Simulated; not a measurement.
**TiN(1−x)C(x) (rocksalt type start): ordered cells across the composition range**

Aim: how do volume and zone-centre modes change with x in TiN(1−x)C(x) (rocksalt type start)?

Main program and level: unnamed code; DFT LDA, scalar-relativistic, plane waves, PAW; PAW set soft_1.

Report form: the programs' logs are mostly left out.

### Step 1. The structure

The structure is cubic, space group Fm-3m (No. 225). Conventional cell: a = 4.330 Å, b = 4.330 Å, c = 4.330 Å, α = 90.00°, β = 90.00°, γ = 90.00°. C has 6 Ti at 2.17 Å nearest. Ti has 6 C at 2.17 Å nearest. Farther neighbours are not listed.

### Step 2. First relaxation: x = 1

The cell for x = 1 and its atoms are relaxed from a typed start.

Input file input.yaml:

```yaml
crystal:
  lattice:
    - [4.33, 0.0, 0.0]
    - [0.0, 4.33, 0.0]
    - [0.0, 0.0, 4.33]
  atoms:
    - { symbol: C, position: [0.5, 0.5, 0.5] }
    - { symbol: C, position: [0.0, 0.0, 0.5] }
    - { symbol: C, position: [0.0, 0.5, 0.0] }
    - { symbol: C, position: [0.5, 0.0, 0.0] }
    - { symbol: Ti, position: [0.0, 0.0, 0.0] }
    - { symbol: Ti, position: [0.5, 0.5, 0.0] }
    - { symbol: Ti, position: [0.5, 0.0, 0.5] }
    - { symbol: Ti, position: [0.0, 0.5, 0.5] }
kpoints:
  mp_grid: { grid: [10, 10, 10] }
hamiltonian:
  xc: lda
  pseudopotentials: { kind: paw, paw: { folder: soft_1 }, xc_functional: pbe }
scf:
  occupations: { method: methfessel_paxton, width: 0.2 }
output:
  forces: true
  stress: true
  eigenvalues: true
relax:
  adjacent_minimum: "off"
  f_tol: 0.004
  max_steps: 80
  cell: { stress_tol: 0.04 }
```

On the command line:

```
$ dft run input.yaml --threads 4 --pin off --max-ram 16384MiB --backend cpu --events-out ev --progress --plain --runs-dir out
```

Run time: 15 s. Hardware: 4 threads of Arm Neoverse V2, shared host; peak memory 0.49 GiB.

Relaxation path:

```tsv
step	energy less that of the first step (eV)	largest force component (eV/Å)	pressure (GPa)	volume (Å³)
1	0.0000	0.0000	-12.39	81.18
2	-0.1579	0.0000	-0.95	77.63
3	-0.1591	0.0000	0.07	77.35
4	-0.1591	0.0000	0.00	77.37
5*	-0.1543	0.0000	-0.08	77.37
6	-0.1544	0.0000	0.00	77.35
7*	-0.1543	0.0000	0.00	77.35
```

Relaxation steps marked * repeat the geometry before them on a plane-wave basis chosen anew for their cell, so energy and pressure can jump there.

The run keeps the 192 symmetry operations that it works with, so distortions that break them were not tested.

```tsv
conventional cell, symmetrised	before	after	change
a (Å)	4.330	4.261	-1.6 %
b (Å)	4.330	4.261	-1.6 %
c (Å)	4.330	4.261	-1.6 %
volume (Å³/atom)	10.15	9.67	-4.7 %
```

Final coordinates:

```xyz
8
Lattice="4.2608 0.0000 0.0000 0.0000 4.2608 0.0000 0.0000 0.0000 4.2608" Properties=species:S:1:pos:R:3 pbc="T T T"
C     2.1304    2.1304    2.1304
C     0.0000    0.0000    2.1304
C     0.0000    2.1304    0.0000
C     2.1304    0.0000    0.0000
Ti    0.0000    0.0000    0.0000
Ti    2.1304    2.1304    0.0000
Ti    2.1304    0.0000    2.1304
Ti    0.0000    2.1304    2.1304
```

This step gave:

| Quantity | Value |
| --- | --- |
| pressure | -2.43e-4 GPa |
| volume per atom | 9.669 Å³ |
| gap on the k-mesh | 0 eV |

The relaxation ends at 9.67 Å³/atom.

The cell shrank by 4.7 % in volume.

### Step 3. Relaxation of a member: x = 1

The relaxation for x = 1 is finished with tight tolerances.

input.yaml: that of step 2 with these lines changed.

```diff
@@ -2,5 +2,5 @@
   lattice:
-    - [4.33, 0.0, 0.0]
-    - [0.0, 4.33, 0.0]
-    - [0.0, 0.0, 4.33]
+    - [4.2607653262, 0.0, 0.0]
+    - [0.0, 4.2607653262, 0.0]
+    - [0.0, 0.0, 4.2607653262]
   atoms:
@@ -27,4 +27,4 @@
   adjacent_minimum: "off"
-  f_tol: 0.004
-  max_steps: 80
-  cell: { stress_tol: 0.04 }
+  f_tol: 0.001
+  max_steps: 60
+  cell: { stress_tol: 0.01 }
```

Wall time 5.1 s (4 threads); peak memory 0.47 GiB; 19 s of CPU time.

Little changed from the start: no atom moved by 0.005 Å and no cell edge by 0.1 %.

The forces vanish by symmetry.

### Step 4. Zone-centre modes of the member: x = 1

The zone-centre modes follow for x = 1. This cell is a multiple of the primitive cell of the parent lattice, whose zone-edge modes fold onto its centre.

input.yaml: that of step 3 with these lines changed.

```diff
@@ -22,9 +22,4 @@
 output:
-  forces: true
-  stress: true
   eigenvalues: true
-relax:
-  adjacent_minimum: "off"
-  f_tol: 0.001
-  max_steps: 60
-  cell: { stress_tol: 0.01 }
+phonons:
+  method: dfpt
```

Wall time 34 s (4 threads); peak memory 1.6 GiB; 2.1 min of CPU time.

This step gave:

```yaml
sum_rule_residual_before_enforcement: 4.87e-5 eV/Å²
highest_mode_at_the_zone_centre_of_this_cell_no_lo_to_term: 612.5 cm⁻¹
lowest_mode_at_the_zone_centre_of_this_cell_translations_apart: 304.1 cm⁻¹
```

Without the LO-TO term. Patterns of degenerate modes are one choice out of their space. Modes at Γ, with each element's share of the kinetic energy:

```tsv
mode	frequency (cm⁻¹)	C %	Ti %
1	0.0	20	80
2	0.0	20	80
3	0.0	20	80
4	304.1	2	98
5	304.1	2	98
6	304.1	2	98
7	304.1	2	98
8	304.1	2	98
9	304.1	2	98
10	378.0	0	100
11	378.0	0	100
12	378.0	0	100
13	546.3	98	2
14	546.3	98	2
15	546.3	98	2
16	546.3	98	2
17	546.3	98	2
18	546.3	98	2
19	550.1	80	20
20	550.1	80	20
21	550.1	80	20
22	612.5	100	0
23	612.5	100	0
24	612.5	100	0
```

Displacements in mode 5 (304.1 cm⁻¹), the largest set to 1:
```
C1  -0.07 -0.25  0.22
C2   0.07  0.05 -0.22
C3  -0.07  0.25 -0.11
C4   0.07 -0.05  0.11
Ti5  0.26  1.00 -0.86
Ti6 -0.27 -0.18  0.86
Ti7  0.27 -1.00  0.43
Ti8 -0.26  0.18 -0.43
```

Displacements in mode 11 (378.0 cm⁻¹), the largest set to 1:
```
C1  -0.01  0.08  0.06
C2   0.01 -0.08  0.06
C3   0.01  0.08 -0.06
C4  -0.01 -0.08 -0.06
Ti5 -0.14  1.00  0.73
Ti6  0.14 -1.00  0.73
Ti7  0.14  1.00 -0.73
Ti8 -0.14 -1.00 -0.73
```

With the three translations set apart, the lowest mode of the cell is real, 304 cm⁻¹, and the highest lies at 612.5 cm⁻¹.

### Step 5. First relaxation: x = 0.25

The cell for x = 0.25 and its atoms are relaxed from a typed start.

System of this step: Ti4CN3. It takes space group Pm-3m (No. 221, cubic). Conventional cell: a = 4.262 Å, b = 4.262 Å, c = 4.262 Å, α = 90.00°, β = 90.00°, γ = 90.00°. Nearest to C lie 6 Ti at 2.13 Å. Nearest to N lie 6 Ti at 2.13 Å. Nearest to Ti lie 6 N at 2.13 Å. Nearest to Ti lie 4 N at 2.13 Å and 2 C at 2.13 Å. Farther neighbours and most contacts between anions are not listed.

input.yaml, the sections that differ from step 4:

```yaml
crystal:
  lattice:
    - [4.2625, 0.0, 0.0]
    - [0.0, 4.2625, 0.0]
    - [0.0, 0.0, 4.2625]
  atoms:
    - { symbol: C, position: [0.5, 0.5, 0.5] }
    - { symbol: "N", position: [0.0, 0.0, 0.5] }
    - { symbol: "N", position: [0.0, 0.5, 0.0] }
    - { symbol: "N", position: [0.5, 0.0, 0.0] }
    - { symbol: Ti, position: [0.0, 0.0, 0.0] }
    - { symbol: Ti, position: [0.5, 0.5, 0.0] }
    - { symbol: Ti, position: [0.5, 0.0, 0.5] }
    - { symbol: Ti, position: [0.0, 0.5, 0.5] }
output:
  forces: true
  stress: true
  eigenvalues: true
relax:
  adjacent_minimum: "off"
  f_tol: 0.004
  max_steps: 80
  cell: { stress_tol: 0.04 }
# kpoints, hamiltonian, scf: as in step 4
# phonons: removed
```

Run time: 17 s. Hardware: 4 threads; peak memory 0.49 GiB.

This run has no spin polarisation although its electron count is odd.

The steps of the relaxation:

```tsv
step	energy less that of the first step (eV)	largest force component (eV/Å)	pressure (GPa)	volume (Å³)
1	0.0000	0.0000	-13.95	77.44
2	-0.1740	0.0000	-2.02	74.21
3	-0.1784	0.0000	0.16	73.69
4	-0.1783	0.0000	0.00	73.72
5*	-0.1708	0.0000	-0.16	73.72
6	-0.1709	0.0000	0.00	73.69
7*	-0.1708	0.0000	0.00	73.69
```

Relaxation steps marked * repeat the geometry before them on a plane-wave basis chosen anew for their cell, so energy and pressure can jump there.

The run keeps the 48 symmetry operations that it works with, so distortions that break them were not tested.

```tsv
conventional cell, symmetrised	before	after	change
a (Å)	4.262	4.192	-1.6 %
b (Å)	4.262	4.192	-1.6 %
c (Å)	4.262	4.192	-1.6 %
volume (Å³/atom)	9.68	9.21	-4.9 %
```

Final coordinates:

```xyz
8
Lattice="4.1924 0.0000 0.0000 0.0000 4.1924 0.0000 0.0000 0.0000 4.1924" Properties=species:S:1:pos:R:3 pbc="T T T"
C     2.0962    2.0962    2.0962
N     0.0000    0.0000    2.0962
N     0.0000    2.0962    0.0000
N     2.0962    0.0000    0.0000
Ti    0.0000    0.0000    0.0000
Ti    2.0962    2.0962    0.0000
Ti    2.0962    0.0000    2.0962
Ti    0.0000    2.0962    2.0962
```

The relaxation ends at 9.21 Å³/atom.

### Step 6. Relaxation of a member: x = 0.25

The relaxation for x = 0.25 is finished with tight tolerances.

input.yaml: that of step 5 with these lines changed.

```diff
@@ -2,5 +2,5 @@
   lattice:
-    - [4.2625, 0.0, 0.0]
-    - [0.0, 4.2625, 0.0]
-    - [0.0, 0.0, 4.2625]
+    - [4.1923925725, 0.0, 0.0]
+    - [0.0, 4.1923925725, 0.0]
+    - [0.0, 0.0, 4.1923925725]
   atoms:
@@ -27,4 +27,4 @@
   adjacent_minimum: "off"
-  f_tol: 0.004
-  max_steps: 80
-  cell: { stress_tol: 0.04 }
+  f_tol: 0.001
+  max_steps: 60
+  cell: { stress_tol: 0.01 }
```

It took 5.6 s on 4 threads; peak memory 0.48 GiB.

Little changed from the start: no atom moved by 0.005 Å and no cell edge by 0.1 %.

The forces vanish by symmetry.

### Step 7. Modes of this member: x = 0.25

The zone-centre modes follow for x = 0.25. This cell is a multiple of the primitive cell of the parent lattice, whose zone-edge modes fold onto its centre.

input.yaml: that of step 6 with these lines changed.

```diff
@@ -22,9 +22,4 @@
 output:
-  forces: true
-  stress: true
   eigenvalues: true
-relax:
-  adjacent_minimum: "off"
-  f_tol: 0.001
-  max_steps: 60
-  cell: { stress_tol: 0.01 }
+phonons:
+  method: dfpt
```

Wall time 2.1 min (4 threads); peak memory 2.5 GiB; 7.9 min of CPU time.

Without the LO-TO term. Patterns of degenerate modes are one choice out of their space. The modes at Γ (shares of kinetic energy by element, %):

```tsv
mode	frequency (cm⁻¹)	symmetry	C %	N %	Ti %
1	0.0	acoustic	5	17	78
2	0.0	acoustic	5	17	78
3	0.0	acoustic	5	17	78
4	284.7	T1u	3	4	93
5	284.7	T1u	3	4	93
6	284.7	T1u	3	4	93
7	293.1	T2u	0	6	94
8	293.1	T2u	0	6	94
9	293.1	T2u	0	6	94
10	347.2	T1u	1	0	99
11	347.2	T1u	1	0	99
12	347.2	T1u	1	0	99
13	534.9	T1u	1	89	11
14	534.9	T1u	1	89	11
15	534.9	T1u	1	89	11
16	548.3	T2u	0	94	6
17	548.3	T2u	0	94	6
18	548.3	T2u	0	94	6
19	560.0	T1u	2	85	13
20	560.0	T1u	2	85	13
21	560.0	T1u	2	85	13
22	633.7	T1u	89	5	6
23	633.7	T1u	89	5	6
24	633.7	T1u	89	5	6
```

Displacements in mode 6 (284.7 cm⁻¹), the largest set to 1:
```
C1   0.00 -0.40  0.34
N2   0.00 -0.06 -0.39
N3   0.00  0.46  0.05
N4   0.00 -0.06  0.05
Ti5  0.00  1.00 -0.85
Ti6  0.00 -0.17  0.56
Ti7  0.00 -0.67  0.14
Ti8  0.00 -0.17  0.14
```

Displacements in mode 24 (633.7 cm⁻¹), the largest set to 1:
```
C1   0.00  1.00 -0.72
N2   0.00 -0.15 -0.06
N3   0.00  0.08  0.10
N4   0.00 -0.15  0.10
Ti5  0.00 -0.01  0.00
Ti6  0.00 -0.03  0.09
Ti7  0.00 -0.12  0.02
Ti8  0.00 -0.03  0.02
```

With the three translations set apart, the lowest mode of the cell is real, 285 cm⁻¹, and the highest lies at 633.7 cm⁻¹.

Between step 4 and this run (Ti4CN3 and x 0.25) the value for the highest mode at the zone centre of this cell (no LO-TO term) moves from 613 cm⁻¹ to 634 cm⁻¹ (+3 %).

### Step 8. First relaxation: x = 0.75

The cell for x = 0.75 and its atoms are relaxed from a typed start.

System of this step: Ti4C3N. It takes space group Pm-3m (No. 221, cubic). The conventional cell has a = 4.308 Å, b = 4.308 Å, c = 4.308 Å, α = 90.00°, β = 90.00°, γ = 90.00°. C has 6 Ti at 2.15 Å nearest. Nearest to N lie 6 Ti at 2.15 Å. Nearest to Ti lie 2 N at 2.15 Å and 4 C at 2.15 Å. Nearest to Ti lie 6 C at 2.15 Å. Farther neighbours and most contacts between anions are not listed.

input.yaml, the sections that differ from step 7:

```yaml
crystal:
  lattice:
    - [4.3075, 0.0, 0.0]
    - [0.0, 4.3075, 0.0]
    - [0.0, 0.0, 4.3075]
  atoms:
    - { symbol: C, position: [0.5, 0.5, 0.5] }
    - { symbol: C, position: [0.0, 0.0, 0.5] }
    - { symbol: C, position: [0.0, 0.5, 0.0] }
    - { symbol: "N", position: [0.5, 0.0, 0.0] }
    - { symbol: Ti, position: [0.0, 0.0, 0.0] }
    - { symbol: Ti, position: [0.5, 0.5, 0.0] }
    - { symbol: Ti, position: [0.5, 0.0, 0.5] }
    - { symbol: Ti, position: [0.0, 0.5, 0.5] }
output:
  forces: true
  stress: true
  eigenvalues: true
relax:
  adjacent_minimum: "off"
  f_tol: 0.004
  max_steps: 80
  cell: { stress_tol: 0.04 }
# kpoints, hamiltonian, scf: as in step 7
# phonons: removed
```

The job ended after 17 s (4 threads; peak memory 0.5 GiB; 64 s of CPU time).

The steps of the relaxation:

```tsv
step	energy less that of the first step (eV)	largest force component (eV/Å)	pressure (GPa)	volume (Å³)
1	0.0000	0.0000	-13.18	79.92
2	-0.1702	0.0000	-1.28	76.41
3	-0.1722	0.0000	0.10	76.05
4	-0.1722	0.0000	0.00	76.07
5*	-0.1664	0.0000	-0.11	76.07
6	-0.1665	0.0000	0.00	76.04
7*	-0.1664	0.0000	0.00	76.04
```

Relaxation steps marked * repeat the geometry before them on a plane-wave basis chosen anew for their cell, so energy and pressure can jump there.

Forces are held to the 48 operations that the run works with; a distortion that breaks them can't arise in this run.

```tsv
conventional cell, symmetrised	before	after	change
a (Å)	4.308	4.237	-1.6 %
b (Å)	4.308	4.237	-1.6 %
c (Å)	4.308	4.237	-1.6 %
volume (Å³/atom)	9.99	9.51	-4.9 %
```

Final coordinates:

```
C N Ti
1.0
     4.23666    0.00000    0.00000
     0.00000    4.23666    0.00000
     0.00000    0.00000    4.23666
C N Ti
3 1 4
Direct
  0.50000 0.50000 0.50000
  0.00000 0.00000 0.50000
  0.00000 0.50000 0.00000
  0.50000 0.00000 0.00000
  0.00000 0.00000 0.00000
  0.50000 0.50000 0.00000
  0.50000 0.00000 0.50000
  0.00000 0.50000 0.50000
```

The relaxation ends at 9.51 Å³/atom.

### Step 9. Relaxation of a member: x = 0.75

The relaxation for x = 0.75 is finished with tight tolerances.

input.yaml: that of step 8 with these lines changed.

```diff
@@ -2,5 +2,5 @@
   lattice:
-    - [4.3075, 0.0, 0.0]
-    - [0.0, 4.3075, 0.0]
-    - [0.0, 0.0, 4.3075]
+    - [4.2366558518, 0.0, 0.0]
+    - [0.0, 4.2366558518, 0.0]
+    - [0.0, 0.0, 4.2366558518]
   atoms:
@@ -27,4 +27,4 @@
   adjacent_minimum: "off"
-  f_tol: 0.004
-  max_steps: 80
-  cell: { stress_tol: 0.04 }
+  f_tol: 0.001
+  max_steps: 60
+  cell: { stress_tol: 0.01 }
```

Elapsed: 5.9 s, on 4 threads; peak memory 0.48 GiB.

Little changed from the start: no atom moved by 0.005 Å and no cell edge by 0.1 %.

The forces vanish by symmetry.

### Step 10. Zone-centre modes of the member: x = 0.75

The zone-centre modes follow for x = 0.75. This cell is a multiple of the primitive cell of the parent lattice, whose zone-edge modes fold onto its centre.

input.yaml: that of step 9 with these lines changed.

```diff
@@ -22,9 +22,4 @@
 output:
-  forces: true
-  stress: true
   eigenvalues: true
-relax:
-  adjacent_minimum: "off"
-  f_tol: 0.001
-  max_steps: 60
-  cell: { stress_tol: 0.01 }
+phonons:
+  method: dfpt
```

Run time: 2.1 min. Hardware: 4 threads; peak memory 2.5 GiB; 7.9 min of CPU time.

Without the LO-TO term. Patterns of degenerate modes are one choice out of their space. Modes at Γ, with each element's share of the kinetic energy:

```tsv
mode	frequency (cm⁻¹)	symmetry	C %	N %	Ti %
1	0.0	acoustic	15	6	79
2	0.0	acoustic	15	6	79
3	0.0	acoustic	15	6	79
4	302.3	T2u	3	0	97
5	302.3	T2u	3	0	97
6	302.3	T2u	3	0	97
7	305.1	T1u	1	0	99
8	305.1	T1u	1	0	99
9	305.1	T1u	1	0	99
10	368.7	T1u	1	2	97
11	368.7	T1u	1	2	97
12	368.7	T1u	1	2	97
13	520.8	T1u	2	89	8
14	520.8	T1u	2	89	8
15	520.8	T1u	2	89	8
16	572.1	T2u	97	0	3
17	572.1	T2u	97	0	3
18	572.1	T2u	97	0	3
19	580.1	T1u	84	0	16
20	580.1	T1u	84	0	16
21	580.1	T1u	84	0	16
22	617.6	T1u	96	3	1
23	617.6	T1u	96	3	1
24	617.6	T1u	96	3	1
```

With the three translations set apart, the lowest mode of the cell is real, 302 cm⁻¹, and the highest lies at 617.6 cm⁻¹.

### Step 11. All members side by side

The members are set side by side, also those not shown above.

One ordering for each x; all runs use 10×10×10 k points and Methfessel-Paxton smearing of 0.2 eV. Cells along the composition range:

```tsv
x	space group	volume (Å³/atom)	first cell vector (Å)	third cell vector (Å)
0.25	Pm-3m	9.211	4.192	4.192
0.5	P4/mmm	9.352	4.214	4.213
0.75	Pm-3m	9.506	4.237	4.237
1	Fm-3m	9.669	4.261	4.261
```

Levels at the zone centre of the cell, translations apart; modes folded in from the zone edge are among them, so a column need not follow one mode; all runs use 10×10×10 k points and Methfessel-Paxton smearing of 0.2 eV. Zone-centre values along the composition range:

```tsv
x	lowest level (cm⁻¹)	highest level (cm⁻¹)
0.25	284.7	633.7
0.5	300.3	638.9
0.75	302.3	617.6
1	304.1	612.5
```

### Step 12. Summary of results

- members: 4
- highest level (no LO-TO term), x = 0.25: 633.7 cm⁻¹
- highest level (no LO-TO term), x = 1: 612.5 cm⁻¹

The volume goes from 9.21 Å³/atom at x = 0.25 to 9.67 at x = 1. An end member is missing, so no mixing energy is given. A cell of 8 atoms repeats one ordering, while a real alloy is disordered, so its lines broaden and gaps and mixing energies differ. These are harmonic frequencies at zero temperature: anharmonic shifts, linewidths and thermal expansion are left out. With no gap, or one that is small against the smearing, the frequencies hang on the k mesh and the smearing, most of all near Kohn anomalies. The PAW files were made for PBE; the program adapts parts of them to the functional of the run, but their partial waves stay those of PBE, an approximation that was not tested in this session.

[Logs are printed without paths, hosts, clocks, repeated set-up lines and the standing remarks that a program may print on its own settings, such as how far it seeks lower states.]

[Hosts, paths, dates, database ids (printed as entryN), source tags and the programs' standing remarks are cut or masked in the printed files.]
